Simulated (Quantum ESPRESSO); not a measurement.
A self-consistent single point of a (110) slab of V (cut from a parent of space group no. 229; 3 atoms in the cell) with Quantum ESPRESSO.

Level of theory: PBE, GBRV 1.5 ultrasoft (PBE) pseudopotentials (plane waves; Quantum ESPRESSO).

The change in words: vacuum of 7 angstrom (first run: 14 Å). Reference geometry:
```
V
1.0
    1.50743     2.13182     0.00000
   -1.50743     2.13182     0.00000
    0.00000     0.00000    18.26360
V
3
Cartesian
  0.00000   3.19773   7.00000
  0.00000   1.06591   9.13180
  0.00000   3.19773  11.26360
```

Reference input (self-consistent single point, DFT, PBE, plane waves, GBRV 1.5 ultrasoft (PBE) pseudopotentials): ecutwfc = 50 Ry; ecutrho = 400 Ry; occupations = smearing; smearing = gaussian; degauss = 0.0073499 Ry; potentials = {V: v_pbe_v1.4.uspp.F.UPF}; K_POINTS = automatic 10 10 1 0 0 0; conv_thr = 1e-10 Ry; mixing_beta = 0.3. This run's input differs from it in these lines:

```diff
@@ -12,3 +12,3 @@
   B = 4.26364199
-  C = 18.26360100
+  C = 11.26360100
   nat = 3
@@ -28,5 +28,5 @@
 ATOMIC_POSITIONS {alat}
-V     0.00000000    1.06066004    2.32183978
-V     0.00000000    0.35355335    3.02893970
-V     0.00000000    1.06066004    3.73603962
+V     0.00000000    1.06066004    1.16091826
+V     0.00000000    0.35355335    1.86801980
+V     0.00000000    1.06066004    2.57512133
 K_POINTS {automatic}
```

Output (repeated stretches shortened):

```
     Self-consistent Calculation

     iteration #  1     ecut=    50.00 Ry     beta= 0.30

     negative rho (up, down):  2.460E-03 0.000E+00

     total energy              =    -434.09634843 Ry
     estimated scf accuracy    <       2.51413617 Ry

     iteration #  2     ecut=    50.00 Ry     beta= 0.30

     negative rho (up, down):  2.532E-03 0.000E+00

     total energy              =    -434.12579763 Ry
     estimated scf accuracy    <      24.44497921 Ry

     iteration #  3     ecut=    50.00 Ry     beta= 0.30

     negative rho (up, down):  2.436E-03 0.000E+00

     total energy              =    -435.16294994 Ry
     estimated scf accuracy    <       1.35995328 Ry

   [... 16 blocks of this kind left out ...]

     iteration # 20     ecut=    50.00 Ry     beta= 0.30

     negative rho (up, down):  2.960E-03 0.000E+00

     total energy              =    -435.07631209 Ry
     estimated scf accuracy    <          1.9E-09 Ry

     iteration # 21     ecut=    50.00 Ry     beta= 0.30

     negative rho (up, down):  2.960E-03 0.000E+00
     End of self-consistent calculation

     the Fermi energy is     7.5537 ev

!    total energy              =    -435.07631209 Ry
     estimated scf accuracy    <          7.4E-11 Ry
     smearing contrib. (-TS)   =      -0.00168908 Ry
     internal energy E=F+TS    =    -435.07462301 Ry

     convergence has been achieved in  21 iterations

     negative rho (up, down):  2.960E-03 0.000E+00

     Forces acting on atoms (cartesian axes, Ry/au):

     atom    1 type  1   force =     0.00000000    0.00000000    0.02023472
     atom    2 type  1   force =     0.00000000    0.00000000    0.00000000
     atom    3 type  1   force =     0.00000000    0.00000000   -0.02023472

     Total force =     0.028616     Total SCF correction =     0.000006

     negative rho (up, down):  2.960E-03 0.000E+00
          total   stress  (Ry/bohr**3)                   (kbar)     P=      -75.27
  -0.00048796   0.00000000   0.00000000          -71.78        0.00        0.00
   0.00000000  -0.00068933   0.00000000            0.00     -101.40        0.00
   0.00000000   0.00000000  -0.00035781            0.00        0.00      -52.64

   JOB DONE.
```

The run converged in 21 iterations. Against the reference run the free energy drops by 4.2 meV/atom and the largest force goes from 0.538 to 0.520 eV/Å.

The starting cell has typed, rounded lattice constants, without a prior relaxation at this level. The slab is cut from that crystal, and its faces are unrelaxed. Its lattice was rescaled by up to half a per cent. Spin polarisation is off.

Cost on one core of a shared machine: roughly 60 s.
